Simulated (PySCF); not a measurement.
Sn(H)2(Cl)(OEt) (C2H7ClOSn), SMILES CC[O][SnH2][Cl].

The structure is a stationary point at B3LYP-D3(BJ)/def2-SVP. The def2 effective core potentials stand for the cores of Sn; spin–orbit coupling is left out. The values are those of a single conformer.

Computed with PySCF with C-PCM-ωB97X/def2-SVP.

The values are the electrostatic part of the solvation free energy, E(continuum) − E(gas) at the gas-phase geometry, in a cavity of scaled van der Waals radii (PySCF's table); cavitation and dispersion terms are not included. A continuum can't describe solvent molecules that bind to the metal. In vacuum the orbital gap is 11.42 eV. The dipole moment in vacuum is 2.14 D.

Computed values in water (ε = 78.36), dichloromethane (ε = 8.93), 1-octanol (ε = 9.86):
```json
[
 {"solvent": "water", "ε": "78.36", "ΔG(elec) (kcal/mol)": "-4.7", "dipole (D)": "2.87", "gap (eV)": "11.56"},
 {"solvent": "dichloromethane", "ε": "8.93", "ΔG(elec) (kcal/mol)": "-4.2", "dipole (D)": "2.77", "gap (eV)": "11.54"},
 {"solvent": "1-octanol", "ε": "9.86", "ΔG(elec) (kcal/mol)": "-4.3", "dipole (D)": "2.78", "gap (eV)": "11.54"}
]
```
